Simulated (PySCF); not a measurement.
Gas-phase reaction: SiHCl₂ + 2 SiH₃F = 2 SiH₃Cl + F₂ + SiH

Method: PySCF energies plus ideal-gas RRHO corrections (1 bar). † marks an energy on the PBE0/def2-TZVP geometry and frequencies. Open shells (unrestricted): SiHCl₂ (multiplicity 2), SiH (multiplicity 2); the rest are closed-shell singlets. Spin-orbit splitting is ignored; it lowers the true energy and changes the entropy of SiH. B3LYP is the form with VWN-RPA correlation. SiHCl₂: computed as isolated molecules; such fragments, hydroxides, amides, oligomers or adducts are transient or little studied in the gas.

ωB97M-V/def2-TZVP† gives ΔH°(298 K) = 946 kJ.

Task: What do PBE0/def2-QZVP†, r2SCAN/def2-TZVP†, B3LYP/def2-TZVP† give?

Result: PBE0/def2-QZVP†: 953 kJ; r2SCAN/def2-TZVP†: 969 kJ; B3LYP/def2-TZVP†: 938 kJ. For scale, ΔH°(298 K) is 946 kJ at this level, 950 kJ at ωB97X-V/def2-TZVP†, and runs from 879 to 998 kJ over the 20 levels computed.
